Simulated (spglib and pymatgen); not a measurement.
**Rb₂PdSe₂: one structure**

This cell was written in a non-standard basis with a shifted origin.

```
CELL_PARAMETERS angstrom
     -4.21755    -2.03060     4.71387
     -3.11745     4.16898    -4.12707
     -0.83079    -1.98905    -3.13643
ATOMIC_POSITIONS crystal
  Pd 0.87754 0.39494 0.02915
  Rb 0.57158 0.70090 0.22319
  Rb 0.18350 0.08898 0.83511
  Se 0.66476 0.18216 0.52915
  Se 0.09032 0.60772 0.52915
```

Task: Reduce this cell to its standard setting and name the space group.

Result: Orthorhombic, point group mmm, Pearson symbol oI10; the primitive cell holds 5 atoms. Sites, in one of the equivalent choices of origin:

Space group Immm (No. 71); a = 3.806 Å, b = 7.663 Å, c = 10.165 Å, α = β = γ = 90.00°

| atom | site | symmetry | x | y | z |
|---|---|---|---|---|---|
| Rb | 4j | mm2 | 0.0000 | 0.5000 | 0.1940 |
| Pd | 2a | mmm | 0.0000 | 0.0000 | 0.0000 |
| Se | 4h | m2m | 0.5000 | 0.2128 | 0.0000 |

Coordinates from mp-1069771 of the Materials Project (computed, not measured). Analysis: spglib and pymatgen, 0.01 Å.
